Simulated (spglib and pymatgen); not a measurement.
## HoZrCo4 in F-43m

Space group F-43m (No. 216); a = 7.0179 Å, b = 7.0179 Å, c = 7.0179 Å, α = 90.00°, β = 90.00°, γ = 90.00°

```json
[
 {"atom": "Ho", "site": "4a", "symmetry": "-43m", "x": "0.0000", "y": "0.0000", "z": "0.0000"},
 {"atom": "Zr", "site": "4c", "symmetry": "-43m", "x": "0.2500", "y": "0.2500", "z": "0.2500"},
 {"atom": "Co", "site": "16e", "symmetry": ".3m", "x": "0.6249", "y": "0.6249", "z": "0.6249"}
]
```

### Question
Expand the sites to the full conventional cell.

### Answer
24 atoms, in fractional coordinates:

| atom | x | y | z |
|---|---|---|---|
| Ho | 0.0000 | 0.0000 | 0.0000 |
| Ho | 0.0000 | 0.5000 | 0.5000 |
| Ho | 0.5000 | 0.0000 | 0.5000 |
| Ho | 0.5000 | 0.5000 | 0.0000 |
| Zr | 0.2500 | 0.2500 | 0.2500 |
| Zr | 0.2500 | 0.7500 | 0.7500 |
| Zr | 0.7500 | 0.2500 | 0.7500 |
| Zr | 0.7500 | 0.7500 | 0.2500 |
| Co | 0.1249 | 0.1249 | 0.6249 |
| Co | 0.1249 | 0.3751 | 0.8751 |
| Co | 0.1249 | 0.6249 | 0.1249 |
| Co | 0.1249 | 0.8751 | 0.3751 |
| Co | 0.3751 | 0.1249 | 0.8751 |
| Co | 0.3751 | 0.3751 | 0.6249 |
| Co | 0.3751 | 0.6249 | 0.3751 |
| Co | 0.3751 | 0.8751 | 0.1249 |
| Co | 0.6249 | 0.1249 | 0.1249 |
| Co | 0.6249 | 0.3751 | 0.3751 |
| Co | 0.6249 | 0.6249 | 0.6249 |
| Co | 0.6249 | 0.8751 | 0.8751 |
| Co | 0.8751 | 0.1249 | 0.3751 |
| Co | 0.8751 | 0.3751 | 0.1249 |
| Co | 0.8751 | 0.6249 | 0.8751 |
| Co | 0.8751 | 0.8751 | 0.6249 |

Structure: Materials Project mp-1223821, relaxed with DFT. Worked out with spglib and pymatgen to 0.01 Å.
